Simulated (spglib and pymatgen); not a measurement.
# DyCdNi4 in F-43m

Space group F-43m (No. 216); a = 6.958 Å, b = 6.958 Å, c = 6.958 Å, α = 90.00°, β = 90.00°, γ = 90.00°

```
atom  site  symmetry       x       y       z
----  ----  --------  ------  ------  ------
Dy      4b      -43m  0.5000  0.5000  0.5000
Cd      4c      -43m  0.2500  0.2500  0.2500
Ni     16e       .3m  0.8762  0.8762  0.8762
```

All Cd atoms are moved by 0.15 Å along [100], the rest is kept.

Q: What space group results, and how do the sites split?

A: Orthorhombic, point group mm2 (order 4, from 24), Pearson symbol oI12. Sites in one of the equivalent settings:

Space group Imm2 (No. 44); a = 4.920 Å, b = 4.920 Å, c = 6.958 Å, α = 90.00°, β = 90.00°, γ = 90.00°

```csv
atom,site,symmetry,x,y,z
Dy,2a,mm2,0.0000,0.0000,0.5000
Cd,2b,mm2,0.5000,0.0000,0.2716
Ni,4d,m..,0.0000,0.2477,0.1238
Ni,4c,.m.,0.2477,0.0000,0.8762
```

Coordinates from mp-1071811 of the Materials Project (computed, not measured). Worked out with spglib and pymatgen to 0.01 Å.
